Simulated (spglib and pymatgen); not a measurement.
## Al₃Ir in P6₃/mmc

Space group P6₃/mmc (No. 194); a = b = 4.2701 Å, c = 7.7408 Å, α = β = 90.00°, γ = 120.00°

```
atom  site  symmetry       x       y       z
----  ----  --------  ------  ------  ------
Al      2b      -6m2  0.0000  0.0000  0.2500
Al      4f       3m.  0.6667  0.3333  0.0799
Ir      2c      -6m2  0.3333  0.6667  0.2500
```

**Question.** What layers does a cut along (110) meet, and what is the surface unit cell?

**Answer.** Surface mesh 7.396 Å × 7.741 Å, angle 90.0°, area 57.25 Å². The stacking repeats (up to a lateral shift) every 2.135 Å. Layers (atoms within 0.1 Å grouped), per mesh:

```json
[
 {"layer": "1", "height (Å)": "0.00", "atoms": "Al6 Ir2", "gap to next (Å)": "2.14"}
]
```

Structure: Materials Project mp-2294, relaxed with DFT. Worked out with spglib and pymatgen to 0.01 Å.
